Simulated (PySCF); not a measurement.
Gas-phase reaction: N + SiH₃ + 2 H = H₃SiNH₂

Computed with PySCF (xtb for GFN2) and rigid-rotor harmonic-oscillator thermochemistry at 1 bar. † marks an energy on the PBE0/def2-TZVP geometry and frequencies; other levels use their own. MP2 and CCSD(T) freeze the core. Open shells (unrestricted): N (multiplicity 4), SiH₃ (multiplicity 2), H (multiplicity 2); the rest are closed-shell singlets. GFN2 has no spin-polarisation term. H₃SiNH₂: computed as isolated molecules; such fragments, hydroxides, amides, oligomers or adducts are transient or little studied in the gas. MP2 isn't extrapolated to the basis-set limit; its ΔH°(298 K) is -1046.8 kJ in def2-SVP and -1123.7 kJ in def2-TZVPP. CCSD(T) isn't extrapolated to the basis-set limit; its ΔH°(298 K) is -1040.1 kJ in def2-SVP and -1110.9 kJ in def2-TZVPP. The harmonic model lacks anharmonicity and excited electronic states, which grow with temperature; levels with a mode under 35 cm⁻¹ are left out. Internal rotation in H₃SiNH₂ is treated as a harmonic vibration of one conformer, which makes the entropy rough.

```tsv
level	ΔE electronic, kJ	ΔH°(298 K), kJ	ΔS°(298 K), J/K	ΔG°(1400 K), kJ
CCSD(T)/def2-SVP†	-1101	-1040	-335	-546
GFN2-xTB	-1651	-1594	-339	-1096
MP2/def2-SVP†	-1108	-1047	-335	-553
MP2/def2-TZVPP†	-1185	-1124	-335	-629
PBE0/def2-QZVP†	-1195	-1134	-335	-639
PBE0/def2-SVP†	-1173	-1112	-335	-617
```
ΔH° is lowest at GFN2-xTB and highest at CCSD(T)/def2-SVP†. No reference value is set beside these.
